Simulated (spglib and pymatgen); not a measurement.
Space group I-4m2 (No. 119); a = b = 4.0027 Å, c = 13.7226 Å, α = β = γ = 90.00°

```tsv
atom	site	symmetry	x	y	z
Rb	2a	-4m2	0.0000	0.0000	0.0000
Mn	2d	-4m2	0.5000	0.0000	0.2500
Cu	2c	-4m2	0.0000	0.5000	0.2500
S	4e	2mm.	0.0000	0.0000	0.3500
```

How many optical modes are there at Γ, of which symmetry, and which show in IR and Raman spectra?

Point group -42m, 5 atoms in the primitive cell, 15 modes. Γ = A1 + 4B2 + 5E. Acoustic: B2 + E. IR active: 3B2 + 4E. Raman active: A1 + 3B2 + 4E. Silent: none. (Labels as in phonopy's character tables, standard setting.)

The structure is the DFT-relaxed one (GGA, GGA+U or r2SCAN) of Materials Project entry mp-1219557. (spglib and pymatgen; tolerance 0.01 Å.)
